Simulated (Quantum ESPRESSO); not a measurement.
Field gradients of Rb₂LiYBr₆ from the PAW reconstruction of the field gradient on a scalar-relativistic PBE ground state (a modified build of Quantum ESPRESSO, JTH datasets), 20 Ha, k-mesh 4×4×4 through Γ:

```xyz
10
Lattice="0.0000 5.5504 5.5504 5.5504 0.0000 5.5504 5.5504 5.5504 0.0000" Properties=species:S:1:pos:R:3 pbc="T T T"
Rb     8.3255     8.3255     8.3255
Rb     2.7752     2.7752     2.7752
Li     5.5504     5.5504     5.5504
Y      0.0000     0.0000     0.0000
Br     2.7955     5.5504     5.5504
Br     8.3052     5.5504     5.5504
Br     5.5504     2.7955     5.5504
Br     5.5504     8.3052     5.5504
Br     5.5504     5.5504     2.7955
Br     5.5504     5.5504     8.3052
```
The cell comes from the Materials Project (a computed structure). It is Rb2LiYBr6 in Fm-3m; whether this form has been observed was not checked. Stability against distortions was not tested. The run has no spin polarisation.

Vzz is the sum of three terms, each taken along its main axis: the smooth valence density, the ions (nucleus and frozen core) with the augmentation charges of all other spheres, and the all-electron minus smooth density in the atom's own sphere. The split hangs on the datasets.  Cores are frozen. Against all-electron runs on small test molecules, this scheme's |Vzz| missed by −5 % on Br.

```json
[
 {"site": "Br (atoms 5, 6, 7, 8, 9, 10)", "smooth valence density": "-0.122", "ions and other spheres": "0.149", "own sphere": "___", "Vzz (a.u.)": "___"}
]
```

**Question.** Complete the blanks.

**Answer.** 
- Br (atoms 5, 6, 7, 8, 9, 10), own sphere: 1.096
- Br (atoms 5, 6, 7, 8, 9, 10), Vzz (a.u.): 1.123
